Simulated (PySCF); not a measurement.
Gas-phase reaction: N + 2 Si = Si2N

Energies from PySCF (xtb for GFN2), thermal terms from the rigid-rotor harmonic-oscillator model, ideal gas at 1 bar. Table values come from the NASA 1993 polynomials. After a fit of one offset per element over all species, the range-separated, M06-2X, PBE0/def2-QZVP and CCSD(T)/def2-TZVPP enthalpies, where run, lie to one side of the table for Si2N (-17 kJ/mol): a fault of the table's entry, another state or a shared error of the levels is possible; this was not checked at source. † marks an energy on the PBE0/def2-TZVP geometry and frequencies; other levels use their own. Open shells (unrestricted): N (multiplicity 4), Si (multiplicity 3, electronic degeneracy 9), Si2N (multiplicity 2, electronic degeneracy 4). GFN2 has no spin-polarisation term. Spin-orbit splitting is ignored; it lowers the true energy and changes the entropy of Si, Si2N. B3LYP is the form with VWN-RPA correlation. For this reaction the table lies outside the span of B3LYP, M06-2X, PBE0, r2SCAN, ωB97M-V, ωB97X-V in their largest bases here; which side is off was not settled. The harmonic model lacks anharmonicity and excited electronic states, which grow with temperature; levels with a mode under 35 cm⁻¹ are left out. The table's entry may be an old estimate for Si2N (not checked at source).

```json
[
 {"level": "table", "ΔH°(298 K), kJ": "-975.2", "minus table": "-", "ΔG°(1200 K), kJ": "-689.5"},
 {"level": "B3LYP/def2-TZVP†", "ΔH°(298 K), kJ": "-992.1", "minus table": "-16.9", "ΔG°(1200 K), kJ": "-709.2"},
 {"level": "BLYP/def2-TZVP†", "ΔH°(298 K), kJ": "-1024.3", "minus table": "-49.1", "ΔG°(1200 K), kJ": "-741.4"},
 {"level": "GFN2-xTB", "ΔH°(298 K), kJ": "-1407.4", "minus table": "-432.2", "ΔG°(1200 K), kJ": "-1130.7"},
 {"level": "M06-2X/def2-TZVP†", "ΔH°(298 K), kJ": "-1008.2", "minus table": "-33.0", "ΔG°(1200 K), kJ": "-725.2"},
 {"level": "PBE/def2-SVP", "ΔH°(298 K), kJ": "-1030.3", "minus table": "-55.1", "ΔG°(1200 K), kJ": "-747.1"},
 {"level": "PBE0/def2-QZVP†", "ΔH°(298 K), kJ": "-979.5", "minus table": "-4.3", "ΔG°(1200 K), kJ": "-696.5"},
 {"level": "PBE0/def2-SVP†", "ΔH°(298 K), kJ": "-959.6", "minus table": "15.6", "ΔG°(1200 K), kJ": "-676.7"},
 {"level": "PBE0/def2-TZVP", "ΔH°(298 K), kJ": "-975.7", "minus table": "-0.5", "ΔG°(1200 K), kJ": "-692.7"},
 {"level": "r2SCAN/def2-TZVP†", "ΔH°(298 K), kJ": "-985.0", "minus table": "-9.8", "ΔG°(1200 K), kJ": "-702.0"},
 {"level": "LDA/def2-TZVP†", "ΔH°(298 K), kJ": "-1183.8", "minus table": "-208.6", "ΔG°(1200 K), kJ": "-900.9"},
 {"level": "ωB97M-V/def2-TZVP†", "ΔH°(298 K), kJ": "-1002.8", "minus table": "-27.6", "ΔG°(1200 K), kJ": "-719.8"}
]
```
